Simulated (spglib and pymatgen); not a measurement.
# NbSbO4 in Pna2₁

Space group Pna2₁ (No. 33); a = 5.579 Å, b = 4.959 Å, c = 11.903 Å, α = 90.00°, β = 90.00°, γ = 90.00°

| atom | site | symmetry | x | y | z |
|---|---|---|---|---|---|
| Nb | 4a | 1 | 0.3935 | 0.4858 | 0.0022 |
| Sb | 4a | 1 | 0.4599 | 0.0485 | 0.2549 |
| O | 4a | 1 | 0.1448 | 0.7882 | 0.0417 |
| O | 4a | 1 | 0.1461 | 0.1657 | 0.3385 |
| O | 4a | 1 | 0.3188 | 0.3335 | 0.1502 |
| O | 4a | 1 | 0.0711 | 0.3061 | 0.9375 |

Generate every atomic position in the conventional cell.

24 atoms, in fractional coordinates:

```
atom       x       y       z
----  ------  ------  ------
Nb    0.1065  0.9858  0.5022
Nb    0.3935  0.4858  0.0022
Nb    0.6065  0.5142  0.5022
Nb    0.8935  0.0142  0.0022
Sb    0.0401  0.5485  0.7549
Sb    0.4599  0.0485  0.2549
Sb    0.5401  0.9515  0.7549
Sb    0.9599  0.4515  0.2549
O     0.1448  0.7882  0.0417
O     0.3552  0.2882  0.5417
O     0.6448  0.7118  0.0417
O     0.8552  0.2118  0.5417
O     0.1461  0.1657  0.3385
O     0.3539  0.6657  0.8385
O     0.6461  0.3343  0.3385
O     0.8539  0.8343  0.8385
O     0.1812  0.8335  0.6502
O     0.3188  0.3335  0.1502
O     0.6812  0.6665  0.6502
O     0.8188  0.1665  0.1502
O     0.0711  0.3061  0.9375
O     0.4289  0.8061  0.4375
O     0.5711  0.1939  0.9375
O     0.9289  0.6939  0.4375
```

Structure: Materials Project mp-3491, relaxed with DFT. By spglib and pymatgen, symprec 0.01 Å.
